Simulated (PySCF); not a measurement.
Gas-phase reaction: B2H6 → 2 BH + 2 H2

Energies from PySCF (xtb for GFN2), thermal terms from the rigid-rotor harmonic-oscillator model, ideal gas at 1 bar. † marks an energy on the PBE0/def2-TZVP geometry and frequencies; other levels use their own. MP2 and CCSD(T) freeze the core. 6-31G* has spherical d functions here. All species are closed-shell singlets. B3LYP is the form with VWN-RPA correlation. MP2 isn't extrapolated to the basis-set limit. CCSD(T) isn't extrapolated to the basis-set limit.

| level | ΔH°(298 K), kJ |
|---|---|
| B3LYP/6-31G* | 886 |
| BLYP/def2-TZVP† | (withheld) |
| CCSD(T)/def2-SVP† | (withheld) |
| GFN2-xTB | (withheld) |
| MP2/def2-TZVPP† | (withheld) |
| PBE0/def2-QZVP† | 933 |
| PBE0/def2-SVP† | 958 |
| PBE0/def2-TZVP | 932 |
| LDA/def2-TZVP† | 1062 |
| ωB97M-V/def2-TZVP† | 871 |

Question: Fill in the missing entries.

Answer: 
- BLYP/def2-TZVP†, ΔH°(298 K), kJ: 838
- CCSD(T)/def2-SVP†, ΔH°(298 K), kJ: 833
- GFN2-xTB, ΔH°(298 K), kJ: 1027
- MP2/def2-TZVPP†, ΔH°(298 K), kJ: 890
